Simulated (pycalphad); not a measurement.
All values are pycalphad results on the COST 507 light-alloy database (1999) (1 atm), not direct measurements. No gas phase is included, though pure Zn would boil below 1450 K. The database dates from 1999; later assessments differ in places, in temperatures and in the compounds included. Kinetics are ignored, which matters at the lower temperatures.

**Zn-0.3184Cr (wt.%): equilibrium cooling sequence**

```csv
T (K),phases above,phases below
770.4,liquid,bcc + liquid
761.4,bcc + liquid,CRZN13 + liquid
736.5,CRZN13 + liquid,CRZN17 + liquid
692.5,CRZN17 + liquid,CRZN17 + hcp (Zn)
```

Changes were sought between steps of 40 K, so a narrower field can be missed.

Database names, with the compositions (at.%) that they take in these runs: CRZN17: Zn 94 Cr 6.
